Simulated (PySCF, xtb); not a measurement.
C2H4ClFSi2, SMILES [SiH3]C#C[Si@@H](F)Cl.

GFN2-xTB (xtb) at its own geometry gives an orbital gap of 4.62 eV and a dipole moment of 2.53 D.

Geometry: PBE-D3(BJ)/def2-SVP. The structure was generated by enumeration; whether it is a known compound was not checked.

**Question.** What does CAM-B3LYP/def2-TZVP in PySCF give? (An estimate is asked for; the answer gives what the named calculation found.)

**Answer.** gap 9.58 eV (levels -9.94 and -0.36 eV), dipole 2.16 D.
